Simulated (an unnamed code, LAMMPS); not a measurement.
# Structural relaxation of glassy 63GeO2-37Al2O3 (mol %) (112 atoms), part 3 of 3

How does glassy 63GeO2-37Al2O3 (mol %) (112 atoms) relax, and what do bonds, charges and levels look like afterwards?

unnamed code; Kohn-Sham DFT, PBE, PAW (set soft_2), plane waves.

The cell: 19 Ge, 22 Al and 71 O. The quench rate of 20 K/ps far exceeds what a furnace or splat quench reaches. The starting topology of bonds comes from the classical model. The Brillouin zone is sampled at Γ only, in a cell whose shortest periodic width is 11 Å.

So far, density (g/cm³): step 5 (distances and neighbours after relaxation) 3.52.

## (6) Single point at the relaxed geometry

One more single point at the end of the walk gives the fuller output and checks the residual forces.

Contents of input.yaml:

```yaml
crystal:
  lattice:
    - [11.36008, 0.0, 0.0]
    - [0.0, 11.36008, 0.0]
    - [0.0, 0.0, 11.36008]
  atoms:
    - { symbol: Ge, position: [0.07004, 0.19239, 0.20503] }
    - { symbol: Ge, position: [0.08723, 0.78665, 0.0396] }
    - { symbol: Ge, position: [0.65215, 0.13572, 0.6771] }
    - { symbol: Ge, position: [0.49349, 0.51812, 0.10957] }
    - { symbol: Ge, position: [0.21824, 0.5497, 0.0503] }
    - { symbol: Ge, position: [0.11894, 0.47636, 0.30842] }
    - { symbol: Ge, position: [0.50424, 0.62942, 0.4811] }
    - { symbol: Ge, position: [0.64695, 0.6959, 0.24333] }
    - { symbol: Ge, position: [0.33249, 0.18854, 0.84746] }
    - { symbol: Ge, position: [0.69601, 0.92733, 0.46233] }
    - { symbol: Ge, position: [0.45827, 0.72113, 0.7695] }
    - { symbol: Ge, position: [0.94403, 0.97413, 0.37704] }
    - { symbol: Ge, position: [0.5865, 0.25706, 0.22463] }
    - { symbol: Ge, position: [0.19908, 0.82408, 0.69994] }
    - { symbol: Ge, position: [0.41803, 0.38878, 0.37731] }
    - { symbol: Ge, position: [0.63056, 0.94564, 0.88626] }
    - { symbol: Ge, position: [0.87721, 0.11879, 0.99472] }
    - { symbol: Ge, position: [0.24664, 0.9866, 0.18902] }
    - { symbol: Ge, position: [0.91555, 0.46528, 0.50591] }
    - { symbol: Al, position: [0.72961, 0.3729, 0.00996] }
    - { symbol: Al, position: [0.47871, 0.0853, 0.06473] }
    - { symbol: Al, position: [0.09792, 0.29579, 0.77305] }
    - { symbol: Al, position: [0.08042, 0.07323, 0.60659] }
    - { symbol: Al, position: [0.84087, 0.34155, 0.76084] }
    - { symbol: Al, position: [0.3625, 0.14813, 0.57457] }
    - { symbol: Al, position: [0.49344, 0.02408, 0.32858] }
    - { symbol: Al, position: [0.86728, 0.6143, 0.07855] }
    - { symbol: Al, position: [0.82308, 0.75232, 0.84084] }
    - { symbol: Al, position: [0.27181, 0.95821, 0.45855] }
    - { symbol: Al, position: [0.98604, 0.68265, 0.35676] }
    - { symbol: Al, position: [0.84159, 0.72586, 0.6069] }
    - { symbol: Al, position: [0.67476, 0.54997, 0.79904] }
    - { symbol: Al, position: [0.20981, 0.40671, 0.54472] }
    - { symbol: Al, position: [0.45581, 0.48057, 0.85964] }
    - { symbol: Al, position: [0.97329, 0.928, 0.80959] }
    - { symbol: Al, position: [0.99899, 0.36669, 0.00557] }
    - { symbol: Al, position: [0.25218, 0.68041, 0.46266] }
    - { symbol: Al, position: [0.21453, 0.56642, 0.71479] }
    - { symbol: Al, position: [0.82575, 0.44973, 0.25313] }
    - { symbol: Al, position: [0.71376, 0.97858, 0.17736] }
    - { symbol: Al, position: [0.47501, 0.35252, 0.65576] }
    - { symbol: O, position: [0.90376, 0.81963, 0.71659] }
    - { symbol: O, position: [0.56909, 0.89875, 0.37863] }
    - { symbol: O, position: [0.76998, 0.80133, 0.49768] }
    - { symbol: O, position: [0.94291, 0.0674, 0.86643] }
    - { symbol: O, position: [0.60131, 0.98738, 0.03939] }
    - { symbol: O, position: [0.92156, 0.63053, 0.50072] }
    - { symbol: O, position: [0.96503, 0.53933, 0.28237] }
    - { symbol: O, position: [0.12466, 0.69143, 0.72156] }
    - { symbol: O, position: [0.51023, 0.70109, 0.61761] }
    - { symbol: O, position: [0.80252, 0.64599, 0.94696] }
    - { symbol: O, position: [0.523, 0.66411, 0.14997] }
    - { symbol: O, position: [0.3391, 0.309, 0.56892] }
    - { symbol: O, position: [0.25785, 0.56135, 0.56308] }
    - { symbol: O, position: [0.58564, 0.44674, 0.00662] }
    - { symbol: O, position: [0.61201, 0.08582, 0.81944] }
    - { symbol: O, position: [0.00408, 0.103, 0.30935] }
    - { symbol: O, position: [0.87432, 0.44503, 0.07636] }
    - { symbol: O, position: [0.34975, 0.58107, 0.78816] }
    - { symbol: O, position: [0.96807, 0.33155, 0.85539] }
    - { symbol: O, position: [0.13522, 0.63878, 0.37279] }
    - { symbol: O, position: [0.33397, 0.82465, 0.77284] }
    - { symbol: O, position: [0.77074, 0.22746, 0.97531] }
    - { symbol: O, position: [0.37394, 0.08955, 0.95715] }
    - { symbol: O, position: [0.33901, 0.10505, 0.71906] }
    - { symbol: O, position: [0.38829, 0.67871, 0.3934] }
    - { symbol: O, position: [0.49069, 0.46586, 0.49651] }
    - { symbol: O, position: [0.71553, 0.34153, 0.19032] }
    - { symbol: O, position: [0.97619, 0.99437, 0.52473] }
    - { symbol: O, position: [0.78925, 0.99607, 0.34951] }
    - { symbol: O, position: [0.99683, 0.21347, 0.06349] }
    - { symbol: O, position: [0.81684, 0.40749, 0.4028] }
    - { symbol: O, position: [0.76148, 0.59114, 0.19915] }
    - { symbol: O, position: [0.40676, 0.04378, 0.45623] }
    - { symbol: O, position: [0.16104, 0.42117, 0.69974] }
    - { symbol: O, position: [0.71028, 0.82388, 0.19343] }
    - { symbol: O, position: [0.41403, 0.32836, 0.81174] }
    - { symbol: O, position: [0.77151, 0.22801, 0.6855] }
    [... 28 atom lines left out ...]
    - { symbol: O, position: [0.19202, 0.24054, 0.88063] }
    - { symbol: O, position: [0.63051, 0.63926, 0.38872] }
    - { symbol: O, position: [0.54644, 0.62313, 0.86728] }
    - { symbol: O, position: [0.84451, 0.02573, 0.11153] }
    - { symbol: O, position: [0.10836, 0.95276, 0.72149] }
    - { symbol: O, position: [0.97831, 0.8323, 0.32997] }
kpoints:
  mp_grid: { grid: [1, 1, 1] }
hamiltonian:
  xc: pbe
scf:
  occupations: { method: fixed }
output:
  forces: true
  stress: true
  populations: true
  dos:
    method: { smearing: { sigma: 0.15 } }
    de: 0.1
    projected: { site_lists: { Al: [Al], Ge: [Ge], O: [O] } }
  eigenvalues: true
  write_density: true
  write_potential: true
  volumetric_format: npy
```

Run with:

```
> dft run input.yaml --threads 4 --pin off --max-ram 8192MiB --backend cpu --events-out ev --progress --plain --runs-dir out
```

Numbers of over 12 decimals in the logs are rounded to 6 here.

Output:

```text
[...]
Crystal: 112 atoms, lattice volume = 1466.034 Å³
Basis set: ecut = 420 eV, 28545 PW (Γ), exchange–correlation on 160×160×160 points (8 copies of the dense FFT grid, shifted against one another)
Bands: 491, of which v1, the nominal top of the filled ones, is band 379 counted from 1 (378 counted from 0)
Symmetry: 1 space group operations
[...]
k-points: 1
[...]
SCF iter   1: F=—  HF=-133781.581492 eV  |F-HF|=—  |Δ(HF+E_count)|=         —  Δρ=2.55e-3  dr2=1.39e-1  ethr=1.77e-3  ⟨swp⟩=5.0  Hψ=1759  notcnv=0  defer=110
[...]
SCF iter   9: F=-133781.567734 eV  HF=-133781.567734 eV  |F-HF|=1.76e-8  |Δ(HF+E_count)|=   3.10e-7  Δρ=2.23e-6  dr2=7.04e-8  ethr=1.32e-11  ⟨swp⟩=18.0  Hψ=4093  notcnv=0
SCF 1 converged in 9 iterations: F = -133781.567734 eV  dr2 = 7.04e-8
[...]
SCF converged after 9 iterations
Free energy (F): -133781.567734 eV
[...]
Internal energy: -133781.567734 eV  (E = F + TS)
E sigma→0 (E₀):  -133781.567734 eV
Fermi energy:    4.202689 eV
[...]
--- Forces (eV/Å), atoms counted from 1 ---
  atom   1  Ge     0.00559089    -0.02977853    -0.01035375
  atom   2  Ge    -0.01197196    -0.00190378     0.02430685
  atom   3  Ge     0.00387870     0.01059368     0.00219864
  atom   4  Ge     0.00381322    -0.00245572    -0.00578538
  atom   5  Ge     0.01206633    -0.00406855    -0.00336681
  atom   6  Ge     0.02316671    -0.02414609     0.00659313
  atom   7  Ge     0.01542252     0.00485767    -0.00151324
  atom   8  Ge     0.00850058     0.00522144     0.00003903
  atom   9  Ge    -0.00466607     0.00539344    -0.01068888
  atom  10  Ge     0.03023942    -0.00137467     0.02399591
  atom  11  Ge     0.02317081     0.00438575     0.00498614
  atom  12  Ge     0.02193582     0.02277979     0.00531263
  atom  13  Ge    -0.01630781    -0.00875450     0.01747639
  atom  14  Ge     0.00300688    -0.02581486    -0.03954728
[...]
atom 111  O     -0.00346543     0.00228347     0.01111760
  atom 112  O     -0.00099605     0.01001590     0.00970318
  max |Σ_I F_I| component: 2.28e-4 eV/Å
--- Stress (GPa, compression-positive) ---
        1.196832      -0.679188       0.005081
       -0.679179      -1.028342      -0.627980
        0.005080      -0.627987       0.093975
  P = ⅓ Tr σ = 0.0875 GPa (0.875 kbar)
--- Band table (eV) ---
[...]
--- Löwdin populations: 112 sites ---
  site symbol       q [e]
     0     Ge     12.4104
     1     Ge     12.4059
     2     Ge     12.3939
[...]
111      O      6.7867
  spilling = 0.006184 (of n_electrons = 758.000000)
```

It took 35 s on 4 threads of Arm Neoverse V2, shared host; peak memory 2.2 GiB; 2.3 min of CPU time.

The run gave:

| Property | Result |
| --- | --- |
| free energy | -133781.5677 eV |
| free energy per atom | -1194.4783 eV/atom |
| SCF cycles | 9 |
| pressure | 0.08749 GPa |
| r.m.s. force component | 0.01005 eV/Å |
| longest force | 0.04732 eV/Å |
| Fermi energy | 4.203 eV |
| gap (highest filled to lowest empty level) | 2.365 eV |
| spilling of the projection | 0.006184 |

Löwdin charges by element and coordination (they lack the spilled electrons, 0.042 e an atom on average):

```
element  coordination  atoms  mean charge (e)  spread   least    most
     Al           all     22             1.35   0.023    1.29    1.40
     Al             4     14             1.36  0.0129    1.35    1.40
     Al             5      7             1.34  0.0158    1.32    1.37
     Al             6      1             1.29       0    1.29    1.29
     Ge           all     19             1.57  0.0183    1.53    1.61
     Ge             4     17             1.58  0.0156    1.54    1.61
     Ge             5      1             1.56       0    1.56    1.56
     Ge             6      1             1.53       0    1.53    1.53
      O           all     71           -0.773  0.0494  -0.878  -0.684
      O             2     38           -0.762  0.0434  -0.878  -0.684
      O             3     32           -0.786  0.0534  -0.876  -0.688
      O             4      1           -0.802       0  -0.802  -0.802
```

Density of states as counts of states in windows of 1 eV (from the Fermi level), total and the larger projections:

```
from (eV)  to (eV)  total   O p  Ge p  Ge s
      -14      -10    0.0   0.0   0.0   0.0
      -10       -9    4.3   2.4   0.1   1.5
       -9       -8   12.7   7.3   0.4   3.7
       -8       -7   14.7   8.9   0.5   3.3
       -7       -6   19.0  13.3   1.3   1.3
       -6       -5   41.1  30.6   4.4   0.5
       -5       -4   51.5  40.0   5.1   0.3
       -4       -3   58.2  48.1   3.4   0.3
       -3       -2   70.7  63.6   1.9   0.2
       -2       -1   93.7  88.7   1.1   0.1
       -1        0   58.4  56.1   0.4   0.1
        0        1    1.8   1.8   0.0   0.0
        1        2    0.0   0.0   0.0   0.0
        2        3    2.0   0.3   0.1   0.8
        3        4    5.3   1.5   0.4   2.0
        4        5   14.2   4.0   1.3   5.0
```

With fixed occupations the program's Fermi level is the highest filled level; weight inside the gap is the broadening of levels at its edges.

Between -26 and -14 eV lie 332 more states.

The levels nearest the highest filled one (over half full), pooled over k-points and spins:

```csv
level less the highest filled one (eV),occupation
-0.306,2
-0.197,2
-0.164,2
-0.116,2
-0.0652,2
0,2
2.36,0
3.50,0
3.72,0
4.05,0
4.08,0
4.18,0
```

Valence density in the ac plane at fractional y = 0.460, with atoms of Ge and Al and O within 0.2 Å of it. It is the smooth field of the valence electrons, not physical close to the nuclei.

Values in e/Å³, 13 rows by 16 columns, each cell a mean:
```
 0  3  3  0  0  1  1  0  1  2  1  0  0  0  0  0
 0  0  0  0  0  0  0  0  0  0  0  2  3  0  0  0
 0  0  0  0  0  0  0  0  1  1  0  1  1  0  0  0
 0  0  2  1  0  0  0  0  3  4  0  0  0  0  1  0
 0  0  1  1  0  0  0  0  1  1  0  0  0  2  4  1
 0  0  0  0  0  0  0  1  1  0  0  0  0  0  3  1
 1  2  0  0  0  0  0  4  4  0  0  0  0  1 15  6
 1  1  0  0  1  0  0  1  1  0  0  0  1  1  1  0
 0  6  7  1  1  0  0  0  0  0  0  0  0  1  0  0
 0  3  4  1  0  0  0  3  2  0  0  0  0  0  0  0
 0  0  0  1  0  0  0  1  1  0  0  0  0  0  0  0
 0  0  0  0  0  0  0  1  1  0  0  0  0  2  3  0
 0  2  2  0  0  1  2  0  1  4  1  0  0  2  2  0
```
Columns run along a (11.4 Å), rows up along c (11.4 Å). Atoms in or near the plane, at fractional coordinates: Ge at (0.12, 0.31), Ge at (0.92, 0.51), Al at (0.83, 0.25), O at (0.59, 0.01), O at (0.87, 0.08), O at (0.49, 0.50), O at (0.56, 0.73), O at (0.89, 0.65), O at (0.11, 0.98).

Electrostatic potential energy in the ac plane at fractional y = 0.460, with atoms of Ge and Al and O within 0.2 Å of it. With pseudopotentials it is smooth inside the atoms' cores, unlike the true potential.

Ten even steps from '_' (-34 eV) to '@' (11 eV), each cell a mean:
```
%%##::____==%%%%@@@@%%****##%%%%%%**::::**%%%%##%%%%@@@@@@@@%%%%
@@@@##==++%%@@@@@@@@@@%%%%**++++**%%%%%%@@@@@@%%%%@@@@@@@@@@@@@@
@@@@@@@@@@@@@@@@@@@@@@%%**==**++++##%%@@@@@@%%--::++@@@@@@@@@@@@
@@@@@@@@@@@@@@@@@@@@@@%%**++****++**%%%%%%%%##..__==@@@@@@@@@@@@
@@@@@@@@@@@@@@@@@@@@@@%%##++++++**##%%%%%%####****%%@@@@@@@@@@@@
@@@@@@@@%%%%%%%%@@@@@@@@@@%%##%%**::..==%%%%%%%%%%@@@@@@@@@@@@@@
@@@@@@%%==::==%%%%@@@@@@@@@@%%%%==____..##@@@@@@@@@@@@%%##%%@@@@
@@@@@@@@==..==%%%%@@@@@@@@%%%%%%##==--**@@@@@@@@@@@@%%--..::##@@
@@@@@@@@%%####%%%%%%@@@@@@%%%%%%%%@@@@@@@@@@@@@@@@@@%%::____**@@
@@@@@@@@%%##**++**%%@@@@@@@@@@@@@@@@@@@@@@@@@@@@@@@@@@**--==**%%
%%@@@@@@##++++++++##@@@@@@@@%%++++%%@@@@@@@@@@@@@@@@%%++::..::==
******##%%**++++**%%@@@@@@@@--____--@@@@@@@@@@@@@@@@##--______::
**::..--%%######%%%%@@@@%%%%--____==@@@@@@@@@@@@@@@@%%==..__..--
%%++--++%%%%%%%%%%%%%%%%##******##@@@@@@@@@@@@@@@@##++****++++##
%%%%**++++**%%%%**##%%##++--==**%%@@@@@@@@@@@@@@@@**==**%%%%%%%%
%%**--..__::**%%%%%%%%##**==++##%%@@@@@@@@@@@@@@%%%%####%%@@@@@@
%%++..____..++%%@@@@@@%%%%####**##@@@@@@@@@@@@%%**++++++**%%%%%%
%%##--....--**%%@@@@@@@@@@%%==__..**@@@@@@@@@@%%++++##**++##%%%%
@@%%##****##%%##%%@@@@@@@@@@==____++@@@@@@@@@@%%**++**++++##%%@@
@@@@@@@@@@@@%%%%%%@@@@@@@@%%##++++##%%@@@@@@@@@@%%**++**##%%@@@@
@@@@@@@@@@@@@@%%@@@@@@@@@@##++----++##%%@@@@@@@@%%%%%%****%%@@@@
@@@@@@@@@@%%%%##%%%%@@@@%%##==::::==##%%@@@@%%%%%%%%++____::%%@@
%%%%%%%%%%%%##**##%%%%##**####++++++----##%%%%####%%**____--##%%
####==....**####%%%%##--::**%%%%##--____--%%##**##%%%%##**%%%%##
```
Columns run along a (11.4 Å; values clipped at the 3rd and 97th percentile), rows up along c (11.4 Å). Atoms in or near the plane, at fractional coordinates: Ge at (0.12, 0.31), Ge at (0.92, 0.51), Al at (0.83, 0.25), O at (0.59, 0.01), O at (0.87, 0.08), O at (0.49, 0.50), O at (0.56, 0.73), O at (0.89, 0.65), O at (0.11, 0.98).

Mean Löwdin charges: Al +1.35, Ge +1.57, O -0.77 e (they miss 0.62 % of the electrons, so they add up to more than the cell's charge). The largest share in the top eV of filled states is O p (97 % of the projected weight), and in the lowest eV of empty states Ge s (39 % of the projected weight).

The surroundings of O105, whose charge lies farthest from its element's mean, nearest first, numbered as they follow in the input and with coordinates relative to it.

```
atom      x      y      z  distance (Å)  bonds  Löwdin charge (e)
O105   0.00   0.00   0.00          0.00      2              -0.88
Al23   0.32  -1.56  -0.57          1.69      4               1.36
Al22   0.52   0.96   1.32          1.71      4               1.35
 O75   1.23   2.39   0.49          2.73      3              -0.85
 O90   1.82  -1.47  -1.47          2.76      3              -0.86
 O60  -0.96   1.37   2.26          2.81      3              -0.86
 O69  -0.87  -2.46  -1.50          3.01      2              -0.79
O107   1.58   0.34   2.54          3.02      2              -0.80
```

The column of bonds counts only the pairs O-Al within 2.38 Å, O-Ge within 2.23 Å; other neighbours, such as metal atoms beside each other in a compound, aren't counted, and periodic images can show an atom twice.

## (7) Other settings

Changed here: scf.initial_density.chi_scale = 0.0, scf.mixing.algorithm = "msr1", scf.mixing.beta = 0.1 and scf.mixing.preconditioner = "local_kerker".

Contents of input.yaml:

```yaml
crystal:
  lattice:
    - [11.36008, 0.0, 0.0]
    - [0.0, 11.36008, 0.0]
    - [0.0, 0.0, 11.36008]
  atoms:
    [... the 112 atom lines of step 3 ...]
kpoints:
  mp_grid: { grid: [1, 1, 1] }
hamiltonian:
  xc: pbe
scf:
  occupations: { method: fixed }
  initial_density: { chi_scale: 0.0 }
  mixing: { preconditioner: local_kerker, algorithm: msr1, beta: 0.1 }
output:
  forces: true
  stress: true
  populations: intrinsic
  dos:
    method: { smearing: { sigma: 0.1 } }
    de: 0.1
    projected: { site_lists: { Al: [Al], Ge: [Ge], O: [O] } }
  eigenvalues: true
```

Output:

```text
[...]
Crystal: 112 atoms, lattice volume = 1466.034 Å³
Basis set: ecut = 420 eV, 28545 PW (Γ), exchange–correlation on 160×160×160 points (8 copies of the dense FFT grid, shifted against one another)
Bands: 491, of which v1, the nominal top of the filled ones, is band 379 counted from 1 (378 counted from 0)
Symmetry: 1 space group operations
[...]
k-points: 1
[...]
SCF iter   1: F=—  HF=-133900.269934 eV  |F-HF|=—  |Δ(HF+E_count)|=         —  Δρ=1.72e-1  dr2=4.27e2  ethr=3.10e-3  ⟨swp⟩=4.0  Hψ=1592  notcnv=0  defer=110
[...]
SCF iter  12: F=-133768.780629 eV  HF=-133768.780629 eV  |F-HF|=5.09e-8  |Δ(HF+E_count)|=   1.94e-7  Δρ=2.02e-6  dr2=7.40e-8  ethr=1.32e-11  ⟨swp⟩=13.0  Hψ=3223  notcnv=0
SCF 1 converged in 12 iterations: F = -133768.780629 eV  dr2 = 7.40e-8
[...]
SCF converged after 12 iterations
Free energy (F): -133768.780629 eV
[...]
Internal energy: -133768.780629 eV  (E = F + TS)
E sigma→0 (E₀):  -133768.780629 eV
Fermi energy:    4.889740 eV
[...]
--- Forces (eV/Å), atoms counted from 1 ---
  atom   1  Ge    -1.91901014    -1.93744737     1.72970735
  atom   2  Ge    -1.18003585    -1.27966907    -1.08266297
  atom   3  Ge     0.31713723    -0.49077356    -0.36804207
  atom   4  Ge    -0.70787241    -0.90260193     1.38649144
  atom   5  Ge    -1.78519060     1.39599930     2.07259962
  atom   6  Ge     0.34195155    -0.20367342    -2.24379091
  atom   7  Ge    -1.61745890     0.08471895    -1.35699887
  atom   8  Ge     1.43318289     0.14941492     2.00703536
  atom   9  Ge    -0.55805793    -0.37465340    -0.91878680
  atom  10  Ge    -0.35386215    -1.21319389     0.07686545
  atom  11  Ge     0.72379977     0.97975966     0.39876683
  atom  12  Ge     0.56680935     0.20882619    -0.34999537
  atom  13  Ge     0.06381529    -0.02674642    -3.28004333
  atom  14  Ge     0.04378778     0.50423468     0.55244859
[...]
atom 111  O     -0.04043906    -0.92832269     0.67433482
  atom 112  O     -0.06464808    -0.60456550    -0.12480021
  max |Σ_I F_I| component: 1.92e-4 eV/Å
--- Stress (GPa, compression-positive) ---
        9.859152      -0.935496       0.772034
       -0.935501       9.566506       0.708123
        0.772045       0.708120      11.277516
  P = ⅓ Tr σ = 10.2344 GPa (102.344 kbar)
--- Band table (eV) ---
[...]
--- intrinsic populations: 112 sites ---
  site symbol       q [e]
     0     Ge     12.3681
     1     Ge     12.3550
     2     Ge     12.3773
[...]
111      O      6.8721
  spilling = 0.000000 (of n_electrons = 758.000000)
```

It took 39 s on 4 threads; peak memory 2.2 GiB; 2.5 min of CPU time.

Geometry and reference: those of the single point at the start.

Forces differ from those of the single point at the start by 0.033 meV/Å r.m.s., 0.0027 % of their size. It took 1.2 times the reference's time (shared host, so rough).

## (8) Results

| Quantity | Value |
| --- | --- |
| energy change in the relaxation | -114.2 meV/atom |
| r.m.s. displacement | 0.385 Å |
| largest displacement | 0.834 Å |
| free energy per atom | -1194.4783 eV/atom |
| pressure | 0.08749 GPa |
| r.m.s. force component | 0.01005 eV/Å |
| gap (highest filled to lowest empty level) | 2.365 eV |
| wall time of the 4 DFT runs | 8.1 min |

In words: Relaxation lowers the energy by 114 meV/atom and moves atoms by 0.39 Å r.m.s.; the r.m.s. force component goes from 1.2 to 0.010 eV/Å, the pressure goes from 10 to 0.087 GPa, and the gap from 1.62 to 2.36 eV. By the final cutoffs 2 of 168 bonded pairs parted and 10 joined. From the first step to the last the energy fell by 12.787 eV, and the largest move was 0.83 Å (O69, with 2 other atoms within 2 % of it). The O-Al bonds go from 1.779 Å (spread 0.119) to 1.842 Å (spread 0.118), and their number from 90 to 97. Counting bonds as in the table, 64 % of Al atoms have 4, 89 % of Ge atoms have 4 and 54 % of O atoms have 2 bonded neighbours. 54 % of the oxygens bridge two formers (Ge and Al) and 0 % are non-bridging; 45 % join three; 1 % join four. The highest filled and lowest empty levels differ by 2.36 eV (at Γ alone); a semilocal functional tends to put such gaps too low. In a disordered cell it changes from sample to sample, and tail or defect levels can set it.

Caveats: The network of bonds at the start is that of the classical potential that made the cell; in DFT 2 of its 168 bonded pairs passed out of the cutoffs and 10 came within them.

[Logs are printed without paths, hosts, clocks, repeated set-up lines and the standing remarks that a program may print on its own settings, such as how far it seeks lower states.]

[Hosts, paths, dates, database ids (printed as entryN), source tags and the programs' standing remarks are cut or masked in the printed files.]
